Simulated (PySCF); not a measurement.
Input for PySCF: R-B3LYP/3-21G on CH6SiSn (SMILES [CH3][Sn][SiH3]), a point of a torsion scan.

```python
from pyscf import gto, scf, dft, mp
from pyscf.data.elements import chemcore

mol = gto.M(
    atom='''
    C     1.80813722   -0.10388612    0.09330092
    Sn    0.42933586    0.86964832   -1.40115654
    Si   -1.71241450    0.15038180   -0.08398167
    H     1.59981924   -1.16971885    0.18243223
    H     2.86157518   -0.00240057   -0.16707048
    H     1.67895505    0.32657030    1.08592757
    H    -1.64199066    0.24171621    1.38401312
    H    -2.11739444   -1.24631295   -0.32767331
    H    -2.93422190    0.91119257   -0.40752696
    ''',
    basis='3-21g',
    charge=0, spin=0, verbose=3, max_memory=1800)
mf = dft.RKS(mol, xc='b3lyp')
mf.conv_tol = 1e-8
mf.max_cycle = 100
mf.kernel()
if not mf.converged:
    mf = mf.newton().run(mf.mo_coeff, mf.mo_occ)
```

Task: Predict the final total energy.

Result: -6328.2857 hartree.
